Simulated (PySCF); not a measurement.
Gas-phase reaction: 2 H₃SiGeH₃ + GeH₂ → 3 GeH₄ + 2 SiH

Energies from PySCF, thermal terms from the rigid-rotor harmonic-oscillator model, ideal gas at 1 bar. † marks an energy on the PBE0/def2-TZVP geometry and frequencies. CCSD(T) freezes the core. Open shells (unrestricted): SiH (multiplicity 2); the rest are closed-shell singlets. Spin-orbit splitting is ignored; it lowers the true energy and changes the entropy of SiH. B3LYP is the form with VWN-RPA correlation. Ge: all electrons, no relativistic terms. GeH₂: computed as isolated molecules; such fragments, hydroxides, amides, oligomers or adducts are transient or little studied in the gas. CCSD(T) isn't extrapolated to the basis-set limit. Warning, large T1 diagnostic: SiH (CCSD(T)/def2-TZVPP†).

CCSD(T)/def2-TZVPP† gives ΔH°(298 K) = 487 kJ.

Question: What do LDA/def2-TZVP†, PBE0/def2-SVP†, B3LYP/def2-TZVP† give?

Answer: LDA/def2-TZVP†: 582 kJ; PBE0/def2-SVP†: 511 kJ; B3LYP/def2-TZVP†: 492 kJ. For scale, ΔH°(298 K) is 487 kJ at this level, 519 kJ at ωB97M-V/def2-TZVP†, and runs from 394 to 687 kJ over the 20 levels computed.
